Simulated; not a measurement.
**How well the gap of Rb2HfICl5 (vacancy-ordered double perovskite-derived) (I4mm) can be computed**

Wanted: the gap of Rb2HfICl5 (vacancy-ordered double perovskite-derived) (I4mm) by functionals, hybrids and G0W0, carried to the basis limit, with what remains uncertain.

Program: an electronic-structure code. Level of theory: density functionals, hybrids, G0W0, plane waves, PAW. Results are calculated unless marked as measured.

Report form: the programs' logs are mostly left out.

## (1) The structure

Symmetry: I4mm, No. 107, tetragonal system. Conventional cell: a = 8.008 Å, b = 8.008 Å, c = 11.325 Å, α = 90.00°, β = 90.00°, γ = 90.00°. Nearest to Rb lie 2 I at 4.01 Å and 10 Cl at 4.01 Å. Nearest to Hf lie 5 Cl at 2.67 Å and 1 I at 2.67 Å. Nearest to Cl lie 1 Hf at 2.67 Å and 4 Rb at 4.01 Å. Nearest to I lie 1 Hf at 2.67 Å and 4 Rb at 4.01 Å. Nearest to Cl lie 1 Hf at 2.67 Å and 4 Rb at 4.01 Å. It derives from Rb2HfCl6. Farther neighbours and most contacts between anions are not listed.

The start is a generated structure, not a measured one. Spin-orbit coupling is left out unless a step names it.

## (2) Relaxing the structure

A relaxation at this level of theory: leftover forces would pass straight into the levels.

This step: DFT, PBEsol-D3(BJ), plane waves, PAW; PAW set soft_1.

File input.yaml:

```yaml
crystal:
  lattice:
    - [-4.0041152633, 4.0041152633, 5.6626741106]
    - [4.0041152633, -4.0041152633, 5.6626741106]
    - [4.0041152633, 4.0041152633, -5.6626741106]
  atoms:
    - { symbol: Rb, position: [0.75, 0.25, 0.5] }
    - { symbol: Rb, position: [0.25, 0.75, 0.5] }
    - { symbol: Hf, position: [0.0, 0.0, 0.0] }
    - { symbol: Cl, position: [0.7641509434, 0.7641509434, 0.5283018868] }
    - { symbol: Cl, position: [0.7641509434, 0.2358490566, 0.0] }
    - { symbol: Cl, position: [0.2358490566, 0.7641509434, 0.0] }
    - { symbol: Cl, position: [0.2358490566, 0.2358490566, 0.4716981132] }
    - { symbol: I, position: [0.2358490566, 0.2358490566, 0.0] }
    - { symbol: Cl, position: [0.7641509434, 0.7641509434, 0.0] }
kpoints:
  mp_grid: { grid: [4, 4, 4] }
hamiltonian:
  xc: pbesol
  dispersion: d3bj
  pseudopotentials: { kind: paw, paw: { folder: soft_1 }, xc_functional: pbe }
scf:
  occupations: { method: fermi_dirac, width: 0.02 }
relax:
  f_tol: 0.01
  max_steps: 100
  cell: {}
```

Started as:

```bash
$ dft run input.yaml --threads 3 --pin off --max-ram 92160MiB --backend cuda --events-out ev --progress --plain --runs-dir out --devices 1 --max-vram 13GiB
```

Wall time 28 s (1 × NVIDIA H100 80GB HBM3 (shared by 6 runs) with 3 threads of AMD EPYC 7R13 (Zen 3), shared host); peak memory 1.1 GiB.

Step by step:

```
step  energy less that of the first step (eV)  largest force component (eV/Å)  pressure (GPa)  volume (Å³)
   1                                   0.0000                          2.1871           -4.60       363.16
   2                                  -1.4829                          0.8581           -1.53       332.39
   3                                  -1.9388                          0.2666           -0.45       287.91
   4                                  -1.9971                          0.5033            1.12       244.88
   5                                  -2.0709                          0.1469           -0.26       266.57
   6                                  -2.0810                          0.0726           -0.04       263.01
   7                                  -2.0828                          0.0413            0.00       261.77
   8                                  -2.0833                          0.0033            0.00       261.22
  9*                                  -2.0798                          0.0030           -0.01       261.22
```

Relaxation steps marked * repeat the geometry before them on a plane-wave basis chosen anew for their cell, so energy and pressure can jump there.

Forces are held to the 8 operations that the run works with; a distortion that breaks them can't arise in this run.

```
conventional cell, symmetrised  before   after   change
                         a (Å)   8.008   7.139  -10.9 %
                         b (Å)   8.008   7.139  -10.9 %
                         c (Å)  11.325  10.251   -9.5 %
              volume (Å³/atom)   40.35   29.02  -28.1 %
```

The atoms that moved most (Å, as changes of fractional coordinates times the final cell):

```
atom      dx      dy      dz  length
  I8   0.000   0.000   0.335   0.335
 Cl9   0.000   0.000  -0.093   0.093
 Rb2   0.000   0.000  -0.091   0.091
 Rb1   0.000   0.000  -0.091   0.091
 Hf3   0.000   0.000  -0.083   0.083
 Cl7   0.032   0.032   0.006   0.045
 Cl5   0.032  -0.032   0.006   0.045
 Cl6  -0.032   0.032   0.006   0.045
```

The relaxed structure:

```cif
data_structure
_symmetry_space_group_name_H-M 'P 1'
_symmetry_Int_Tables_number 1
_cell_length_a 7.1940
_cell_length_b 7.1940
_cell_length_c 7.1940
_cell_angle_alpha 120.504
_cell_angle_beta 120.504
_cell_angle_gamma 89.130
_cell_volume 261.22
loop_
_atom_site_label
_atom_site_type_symbol
_atom_site_fract_x
_atom_site_fract_y
_atom_site_fract_z
_atom_site_occupancy
Rb1 Rb 0.74112 0.24112 0.50000 1
Rb2 Rb 0.24112 0.74112 0.50000 1
Hf3 Hf 0.99188 0.99188 0.00000 1
Cl4 Cl 0.76024 0.76024 0.51936 1
Cl5 Cl 0.76024 0.24087 0.00000 1
Cl6 Cl 0.24087 0.76024 0.00000 1
Cl7 Cl 0.24087 0.24087 0.48064 1
I8 I 0.26857 0.26857 0.00000 1
Cl9 Cl 0.75509 0.75509 0.00000 1
```

## (3) PBEsol bands

Levels along a band path, at the cheap level, show where the edges lie and whether the meshes to come will hold them.

This step: DFT, PBEsol, plane waves, PAW; PAW set soft_1.

File input.yaml:

```yaml
crystal:
  lattice:
    - [-3.5695507955, 3.5695507955, 5.1253855863]
    - [3.5695507955, -3.5695507955, 5.1253855863]
    - [3.5695507955, 3.5695507955, -5.1253855863]
  atoms:
    - { symbol: Rb, position: [0.7411232564, 0.2411232564, 0.5] }
    - { symbol: Rb, position: [0.2411232564, 0.7411232564, 0.5] }
    - { symbol: Hf, position: [-0.0081181097, -0.0081181097, 0.0] }
    - { symbol: Cl, position: [0.7602360957, 0.7602360957, 0.5193634575] }
    - { symbol: Cl, position: [0.7602360957, 0.2408726382, 0.0] }
    - { symbol: Cl, position: [0.2408726382, 0.7602360957, 0.0] }
    - { symbol: Cl, position: [0.2408726382, 0.2408726382, 0.4806365425] }
    - { symbol: I, position: [0.2685656026, 0.2685656026, 0.0] }
    - { symbol: Cl, position: [0.7550885266, 0.7550885266, 0.0] }
kpoints:
  mp_grid: { grid: [4, 4, 4] }
  band_path:
    path:
      - [[0.0, 0.0, 0.0], [0.0, 0.0, 0.5], [0.25, 0.25, 0.25], [0.0, 0.5, 0.0], [0.0, 0.0, 0.0], [0.5, 0.5, -0.5], [0.375, 0.625, -0.375]]
      - [[-0.375, 0.375, 0.375], [0.0, 0.0, 0.0]]
      - [[0.0, 0.0, 0.5], [-0.25, 0.25, 0.5]]
      - [[0.5, 0.5, -0.25], [0.5, 0.5, -0.5]]
    npoints: 10
hamiltonian:
  xc: pbesol
  pseudopotentials: { kind: paw, paw: { folder: soft_1 }, xc_functional: pbe }
scf:
  occupations: { method: fermi_dirac, width: 0.02 }
  n_extra_bands: 7
output:
  eigenvalues: true
  forces: true
  stress: true
  write_density: true
  write_potential: true
  elf: true
  volumetric_format: npy
```

Elapsed: 6.4 s, on 1 × NVIDIA H100 80GB HBM3 (shared by 6 runs) with 3 threads; peak memory 1.1 GiB; 12 s of CPU time.

Numbers from this step:

* pressure: 1.264 GPa
* filled bands: 48
* gap: 2.809 eV
* valence top at: Γ
* conduction bottom at: Γ
* least direct gap: 2.809 eV

The gap is direct, at Γ.

Electronic bands along the path, in eV, zero at the top of the highest nominally filled band:

```
     point  band 45  band 46  band 47  band 48  band 49  band 50  band 51  band 52
         Γ    -1.08    -0.39     0.00     0.00     2.81     2.81     2.97     4.45
   halfway    -1.37    -0.58    -0.55    -0.09     2.82     3.17     3.27     5.28
         X    -1.49    -1.17    -0.75    -0.16     2.84     3.51     3.57     4.98
   halfway    -1.56    -0.99    -0.80    -0.30     2.95     3.41     3.57     5.18
         P    -1.77    -0.85    -0.62    -0.62     3.18     3.18     3.57     5.54
   halfway    -1.56    -1.04    -0.51    -0.41     3.13     3.16     3.42     5.68
         N    -1.40    -1.20    -0.37    -0.29     3.05     3.13     3.26     5.67
   halfway    -1.23    -0.74    -0.22    -0.19     2.96     2.99     3.12     5.05
         Γ    -1.08    -0.39     0.00     0.00     2.81     2.81     2.97     4.45
   halfway    -1.09    -0.94    -0.46    -0.46     2.97     3.19     3.19     5.07
         M    -1.49    -1.10    -0.94    -0.94     2.98     3.53     3.53     4.82
   halfway    -1.39    -1.14    -0.93    -0.88     3.03     3.50     3.50     4.88
         S    -1.23    -1.23    -0.90    -0.75     3.12     3.41     3.43     5.04
jump to S0    -1.23    -1.23    -0.90    -0.75     3.12     3.41     3.43     5.04
   halfway    -1.36    -0.66    -0.46    -0.23     3.02     3.04     3.20     5.35
         Γ    -1.08    -0.39     0.00     0.00     2.81     2.81     2.97     4.45
 jump to X    -1.49    -1.17    -0.75    -0.16     2.84     3.51     3.57     4.98
   halfway    -1.55    -1.14    -0.85    -0.25     2.94     3.48     3.51     5.06
         R    -1.40    -1.07    -1.05    -0.49     3.17     3.27     3.52     5.11
 jump to G    -1.40    -1.07    -1.05    -0.49     3.17     3.27     3.52     5.11
   halfway    -1.32    -1.18    -0.97    -0.79     3.07     3.42     3.53     4.93
         M    -1.49    -1.10    -0.94    -0.94     2.98     3.53     3.53     4.82
```

Electrostatic potential energy in the ab plane of the cell as run, not the conventional one, at fractional z = 0.000, with atoms of Hf and Cl and I within 0.2 Å of it. With pseudopotentials it is smooth inside the atoms' cores, unlike the true potential.

Ten even steps from '0' (-36 eV) to '9' (11 eV), each cell a mean:
```
31478999999999998512
12578899999999988631
46764369999998545765
78720027999984001588
99610006999982000489
99730027999984000599
99974368999997424899
99998899999999888999
99999999999999999999
99999999999999999999
99999999999999999999
99986568999999999999
99851114899998767999
99722641699996202699
99714961599983000389
98721421699984000488
77862125899997312677
35787778999999767754
12578999999999998621
31379999999999997413
```
Columns run along a (7.2 Å; values clipped at the 3rd and 97th percentile), rows up along b (7.2 Å). Atoms in or near the plane, at fractional coordinates: Hf at (0.99, 0.99), Cl at (0.76, 0.24), Cl at (0.24, 0.76), I at (0.27, 0.27), Cl at (0.76, 0.76).

Valence density in the ab plane of the cell as run, not the conventional one, at fractional z = 0.000, with atoms of Hf and Cl and I within 0.2 Å of it. It is the smooth field of the valence electrons, not physical close to the nuclei.

Ten steps, logarithmic in the rise over the least value, from '_' (0 e/Å³) to '@' (41 e/Å³), each cell a mean:
```
@@##--..__________________________::**@@
**==::........______________........--**
::....::--::::..__________..::::::::..::
__..::--------::________..::------::..__
__..::--::::--::________..----::--::..__
____..--------::________..::------::..__
____..::::::::..__________..::--::..____
______........______________......______
________________________________________
________________________________________
________________________________________
______....::....________________________
____..::--====::..________..::::::..____
____..--**##**==..______..::------::..__
____..--**####==::______..::--::--::..__
____..::++****--..______..::--::----..__
......::::----::..______..::------::....
--::............__________....::::..::--
##++::..______________________......==##
@@##--..__________________________::**@@
```
Columns run along a (7.2 Å), rows up along b (7.2 Å). Atoms in or near the plane, at fractional coordinates: Hf at (0.99, 0.99), Cl at (0.76, 0.24), Cl at (0.24, 0.76), I at (0.27, 0.27), Cl at (0.76, 0.76).

## (4) PBEsol+SOC

The many-body steps leave out spin-orbit coupling, so its effect is taken from a two-component run, with twice the bands.

This step: DFT, PBEsol with spin-orbit coupling, plane waves, PAW; PAW set soft_1.

Changes to input.yaml since step 3:

```diff
@@ -19,13 +19,20 @@
     path:
-      - [[0.0, 0.0, 0.0], [0.0, 0.0, 0.5], [0.25, 0.25, 0.25], [0.0, 0.5, 0.0], [0.0, 0.0, 0.0], [0.5, 0.5, -0.5], [0.375, 0.625, -0.375]]
-      - [[-0.375, 0.375, 0.375], [0.0, 0.0, 0.0]]
-      - [[0.0, 0.0, 0.5], [-0.25, 0.25, 0.5]]
-      - [[0.5, 0.5, -0.25], [0.5, 0.5, -0.5]]
-    npoints: 10
+      - [0.0, 0.0, 0.0]
+      - [0.0, 0.0, 0.5]
+      - [0.25, 0.25, 0.25]
+      - [0.0, 0.5, 0.0]
+      - [0.5, 0.5, -0.5]
+      - [0.375, 0.625, -0.375]
+      - [-0.375, 0.375, 0.375]
+      - [-0.25, 0.25, 0.5]
+    npoints: 1
 hamiltonian:
   xc: pbesol
-  pseudopotentials: { kind: paw, paw: { folder: soft_1 }, xc_functional: pbe }
+  pseudopotentials: { kind: paw_fr, paw: { folder: soft_1 }, xc_functional: pbe }
 scf:
-  occupations: { method: fermi_dirac, width: 0.02 }
-  n_extra_bands: 7
+  occupations: { method: fixed }
+  n_extra_bands: 14
+magnetization:
+  noncollinear: true
+  spin_orbit: true
 output:
@@ -34,5 +41 @@
   stress: true
-  write_density: true
-  write_potential: true
-  elf: true
-  volumetric_format: npy
```

Wall time 9.3 s (1 × NVIDIA H100 80GB HBM3 (shared by 6 runs) with 3 threads); peak memory 1.3 GiB.

This step gave:

* pressure: 1.235 GPa
* gap: 2.480 eV
* valence top at: Γ
* conduction bottom at: Γ
* least direct gap: 2.480 eV

The gap stands −0.33 eV against PBEsol.

## (5) HSE06

The screened hybrid is the usual rung above semilocal functionals: a quarter of exact exchange, cut off beyond a few ångström.

This step: DFT, HSE06, plane waves, PAW; PAW set soft_1.

Changes to input.yaml since step 4:

```diff
@@ -29,13 +29,8 @@
 hamiltonian:
-  xc: pbesol
-  pseudopotentials: { kind: paw_fr, paw: { folder: soft_1 }, xc_functional: pbe }
+  xc: hse06
+  pseudopotentials: { kind: paw, paw: { folder: soft_1 } }
 scf:
   occupations: { method: fixed }
-  n_extra_bands: 14
-magnetization:
-  noncollinear: true
-  spin_orbit: true
+  n_extra_bands: 7
 output:
   eigenvalues: true
-  forces: true
-  stress: true
```

The job ended after 50 s (1 × NVIDIA H100 80GB HBM3 (shared by 6 runs) with 3 threads; peak memory 1.6 GiB; 1.8 min of CPU time).

Numbers from this step:

| Item | Value |
| --- | --- |
| gap | 3.987 eV |
| valence top at | Γ |
| conduction bottom at | Γ |
| least direct gap | 3.987 eV |

The gap stands +1.18 eV against PBEsol.

## (6) G0W0, 4×4×4 mesh, 332 empty bands, screening to 68 eV, PAW set soft_1 files

Now the one-shot GW correction: screening in the RPA, then the self-energy of the levels asked for. This step takes PAW set soft_1 files.

This step: G0W0 on PBEsol, plane waves, PAW; PAW set soft_1.

Changes to input.yaml since step 5:

```diff
@@ -17,20 +17,12 @@
   mp_grid: { grid: [4, 4, 4] }
-  band_path:
-    path:
-      - [0.0, 0.0, 0.0]
-      - [0.0, 0.0, 0.5]
-      - [0.25, 0.25, 0.25]
-      - [0.0, 0.5, 0.0]
-      - [0.5, 0.5, -0.5]
-      - [0.375, 0.625, -0.375]
-      - [-0.375, 0.375, 0.375]
-      - [-0.25, 0.25, 0.5]
-    npoints: 1
 hamiltonian:
-  xc: hse06
-  pseudopotentials: { kind: paw, paw: { folder: soft_1 } }
+  xc: pbesol
+  pseudopotentials: { kind: paw, paw: { folder: soft_1 }, xc_functional: pbe }
 scf:
   occupations: { method: fixed }
-  n_extra_bands: 7
-output:
-  eigenvalues: true
+gw:
+  n_empty_bands: 332
+  ecut_chi: 68
+  qp_bands: [v3, c3]
+  qp_kpoints: band_edges
+  screening: { model: contour_deformation }
```

Elapsed: 42 s, on 1 × NVIDIA H100 80GB HBM3 (shared by 6 runs) with 3 threads; peak memory 1.9 GiB; 67 s of CPU time.

Numbers from this step:

* bands summed: 380
* RPA ε∞ on this mesh (eigenvalues): 3.185, 3.185, 3.395
* plane waves in the screening matrix: 331
* G0W0 gap on the mesh: 4.989 eV
* k of the valence top: 0, 0, 0
* k of the conduction bottom: 0, 0, 0
* starting gap on the mesh: 2.809 eV
* least direct G0W0 gap on the computed points: 4.989 eV

The gap on the mesh goes from 2.81 eV to 4.99 eV, a correction of +2.18 eV. Between the two edge states, bare exchange in place of the xc potential would open the gap by 8.35 eV, and correlation takes back 6.17 eV.

## (7) G0W0, 4×4×4 mesh, 1314 empty bands, screening to 170 eV, PAW set soft_1 files

Bands and screening cutoff are moved together, since each hides the error of the other.

Changes to input.yaml since step 6:

```diff
@@ -23,4 +23,4 @@
 gw:
-  n_empty_bands: 332
-  ecut_chi: 68
+  n_empty_bands: 1314
+  ecut_chi: 170.0
   qp_bands: [v3, c3]
```

It took 3.3 min on 1 × NVIDIA H100 80GB HBM3 (shared by 6 runs) with 3 threads; peak memory 6.4 GiB.

This step gave:

* bands summed: 1362
* RPA ε∞ on this mesh (eigenvalues): 3.178, 3.178, 3.388
* plane waves in the screening matrix: 1331
* q-points in the mesh: 64
* G0W0 gap on the mesh: 5.092 eV
* k of the valence top: 0, 0, 0
* k of the conduction bottom: 0, 0, 0
* starting gap on the mesh: 2.809 eV
* Z at the valence top: 0.7871
* Z at the conduction bottom: 0.7914
* least direct G0W0 gap on the computed points: 5.092 eV

Against the run with 4×4×4 mesh, 332 empty bands, screening to 68 eV, PAW set soft_1 files, the gap moves by +0.10 eV.

Limits: finite bands, cutoff and mesh; no spin-orbit coupling. v1 is the top filled band, c1 the lowest empty one. The levels before and after the correction (eV, zero at the valence-band top of each column):

```
           conduction bottom  valence top
Kohn-Sham               2.81         0.00
     G0W0               5.09         0.00
```

```
             level  occupation  energy (eV)
Kohn-Sham     Γ v3           2       -0.387
Kohn-Sham  Γ v2-v1           2        0.000
Kohn-Sham  Γ c1-c2           0        2.809
Kohn-Sham     Γ c3           0        2.968
     G0W0     Γ v3           2       -0.372
     G0W0  Γ v2-v1           2        0.000
     G0W0  Γ c1-c2           0        5.092
     G0W0     Γ c3           0        5.297
```

The parts of the quasiparticle energy at the two band edges (eV; QP = start + Σx + Σc − Vxc):

```
       run               edge  start      Σx     Σc     Vxc     Z    QP
 380 bands        valence top   4.49  -18.73   2.11  -15.71  0.79  3.57
 380 bands  conduction bottom   7.30  -10.19  -4.06  -15.52  0.80  8.56
1362 bands        valence top   4.49  -18.73   1.69  -15.71  0.79  3.15
1362 bands  conduction bottom   7.30  -10.19  -4.38  -15.52  0.79  8.24
```

## (8) The ladder

Times are wall times on 1 × NVIDIA H100 80GB HBM3 (shared by 6 runs) with 3 threads of AMD EPYC 7R13 (Zen 3), shared host, good to a factor of about two. G0W0 rows are gaps on the mesh, lowered by the amount that the mesh misses the start's edges, a rough step that assumes the same correction there.

```
                         level  gap (eV)  least direct gap (eV)     time
                        PBEsol      2.81                   2.81    6.4 s
                    PBEsol+SOC      2.48                   2.48    9.3 s
                         HSE06      3.99                   3.99     50 s
 G0W0@PBEsol (332 empty bands)      4.99                      -     42 s
G0W0@PBEsol (1314 empty bands)      5.09                      -  3.3 min
```

## (9) Adding up the best estimate

```
                                                                   term      eV  running total (eV)
                                             G0W0 on the mesh, top rung   5.092               5.092
to the limit, by a line in one over the bands through the two top rungs  +0.040               5.132
                                         spin-orbit change, from PBEsol  −0.329               4.803
```

## (10) What came out

| Quantity | Value |
| --- | --- |
| PBEsol gap | 2.81 eV, direct |
| HSE06 | 3.99 eV |
| G0W0, top rung on the mesh | 5.09 eV |
| best estimate, G0W0@PBEsol with spin-orbit change | 4.80 eV |
| GW settings of the top rung | 4×4×4 mesh, 1314 empty bands, screening to 170 eV, PAW set soft_1 files |
| known limits | one-shot GW, static lattice; one k mesh, untested |

The best estimate for G0W0@PBEsol is 4.80 eV, direct on the mesh, against 2.48 eV at the start (both with spin-orbit coupling). The limit rests on the two highest rungs, unchecked by another pair. Among the functionals HSE06 comes nearest: −1.14 eV from the estimate without its spin-orbit term (5.13 eV). All runs took 5.5 min, 72 % of it in G0W0.

[Paths, hosts, dates, memory and timing lines, banners, echoed tables and standing remarks are left out of the program output.]

[Logs are printed without paths, hosts, clocks, repeated set-up lines and the standing remarks that a program may print on its own settings, such as how far it seeks lower states.]

[Runs of the session that timed out or met a known fault of the program may be left out.]

[Cells called generated may have been cut or substituted from an entry of the Crystallography Open Database or the Materials Project.]

[Hosts, paths, dates, database ids (printed as entryN), source tags and the programs' standing remarks are cut or masked in the printed files.]
